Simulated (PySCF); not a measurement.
Gas-phase reaction: 2 InHCl2 + H2 ⇌ 2 InH2Cl + Cl2

Method: PySCF energies plus ideal-gas RRHO corrections (1 bar). † marks an energy on the PBE0/def2-TZVP geometry and frequencies. CCSD(T) freezes the core. All species are closed-shell singlets. In: scalar-relativistic def2 core potential, no spin-orbit coupling. InHCl2, InH2Cl: computed as isolated molecules; such fragments, hydroxides, amides, oligomers or adducts are transient or little studied in the gas. CCSD(T) isn't extrapolated to the basis-set limit.

CCSD(T)/def2-TZVPP† gives ΔH°(298 K) = 383 kJ.

Task: What do ωB97M-V/def2-TZVP†, r2SCAN/def2-TZVP†, PBE0/def2-SVP† give?

Result: ωB97M-V/def2-TZVP†: 375 kJ; r2SCAN/def2-TZVP†: 386 kJ; PBE0/def2-SVP†: 386 kJ. For scale, ΔH°(298 K) is 383 kJ at this level, 375 kJ at ωB97M-V/def2-TZVP†, and runs from 324 to 424 kJ over the 18 levels computed.
